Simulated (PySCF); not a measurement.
H$_{4}$Si$_{2}$, charge +1, doublet, geometry from GFN2-xTB (a state made from the parent by changing its charge; the spin is typed, not shown lowest); PySCF with DF-PBE/6-31G.

The PySCF input:
```python
from pyscf import gto, scf, dft

mol = gto.Mole()
mol.atom = '''
    Si   -1.128008   -0.033747   -0.023356
    Si    1.128008    0.033747    0.023356
    H    -1.974367    1.157572   -0.072024
    H    -1.902955   -1.273570   -0.008257
    H     1.974367   -1.157572    0.072024
    H     1.902955    1.273570    0.008257
'''
mol.basis = '6-31g'
mol.charge = 1
mol.spin = 1
mol.verbose = 3
mol.build()

mf = dft.UKS(mol)
mf.xc = 'pbe'
mf = mf.density_fit(auxbasis='def2-universal-jkfit')
mf.kernel()
mf.analyze()
```

The log (banner, timings and long lists left out):

```
converged SCF energy = -580.639915732973  <S^2> = 0.75207553  2S+1 = 2.0020745
**** MO energy ****
                             alpha | beta                alpha | beta
MO #1   energy= -65.6662657356227  | -65.664745857024   occ= 1 | 1
MO #2   energy= -65.6662277832682  | -65.6647079972652  occ= 1 | 1
MO #3   energy= -5.32007021870028  | -5.31813646087075  occ= 1 | 1
MO #4   energy= -5.32002700811401  | -5.31808949976154  occ= 1 | 1
MO #5   energy= -3.73538638127252  | -3.73055917162459  occ= 1 | 1
MO #6   energy= -3.73535036551652  | -3.7305204695104   occ= 1 | 1
MO #7   energy= -3.72917312766061  | -3.72805049156946  occ= 1 | 1
MO #8   energy= -3.72827531770813  | -3.72715262812827  occ= 1 | 1
MO #9   energy= -3.72723145990997  | -3.72594299969632  occ= 1 | 1
MO #10  energy= -3.72720080635725  | -3.72591119751964  occ= 1 | 1
MO #11  energy= -0.758639106487407 | -0.741784460036243 occ= 1 | 1
MO #12  energy= -0.682613440590551 | -0.671372151931784 occ= 1 | 1
MO #13  energy= -0.562126334384586 | -0.558616351149623 occ= 1 | 1
MO #14  energy= -0.540916520981708 | -0.533561475928399 occ= 1 | 1
MO #15  energy= -0.535298380500882 | -0.533479809708513 occ= 1 | 1
MO #16  energy= -0.434801182440934 | -0.39402691027777  occ= 1 | 0
MO #17  energy= -0.335978981905773 | -0.296115985506268 occ= 0 | 0
MO #18  energy= -0.255281155051688 | -0.238753365279435 occ= 0 | 0
MO #19  energy= -0.211975462857985 | -0.206020257380775 occ= 0 | 0
MO #20  energy= -0.140554762503024 | -0.131034509383736 occ= 0 | 0
MO #21  energy= -0.115180433263804 | -0.108754453949884 occ= 0 | 0
MO #22  energy= -0.0638085304694006 | -0.0483556691131656 occ= 0 | 0
MO #23  energy= -0.017724277896717 | -0.011086235761431 occ= 0 | 0
MO #24  energy= -0.0157881728130889 | -0.00822543638916184 occ= 0 | 0

To work with the spin densities directly, `use mulliken_meta_spin()` only printing them here.

 ** Mulliken spin pop alpha/beta on meta-lowdin orthogonal AOs **
 ** Mulliken Spin Density (per atom)  **
spin density of  0 Si =      0.53764
spin density of  1 Si =      0.53764
spin density of  2 H =     -0.01882
spin density of  3 H =     -0.01882
spin density of  4 H =     -0.01882
spin density of  5 H =     -0.01882
 ** Mulliken pop alpha/beta on meta-lowdin orthogonal AOs **
 ** Mulliken atomic charges   ( Nelec_alpha | Nelec_beta ) **
charge of  0Si =      0.38647  (     7.07558      6.53794 )
charge of  1Si =      0.38647  (     7.07558      6.53794 )
charge of  2H =      0.05676  (     0.46221      0.48103 )
charge of  3H =      0.05676  (     0.46221      0.48103 )
charge of  4H =      0.05676  (     0.46221      0.48103 )
charge of  5H =      0.05676  (     0.46221      0.48103 )

WARN: System has nonzero charge 1; the dipole moment is origin-dependent.
Location of origin: [0. 0. 0.]

Dipole moment(X, Y, Z, Debye):  0.00000,  0.00000,  0.00000
```
